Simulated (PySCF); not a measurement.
Gas-phase reaction: 3 C2H5OH + 2 CO ⇌ 4 CH3CHO (ethanal) + H2O

Method: PySCF energies (xtb for GFN2) plus ideal-gas RRHO corrections (1 bar). Table values come from the NASA 1993 polynomials. All species are closed-shell singlets.

PBE/def2-SVP gives ΔH°(298 K) = -61.9 kJ.

Q: What does GFN2-xTB give, and where does the table lie?

A: GFN2-xTB: -202.2 kJ. Table: 19.3 kJ.
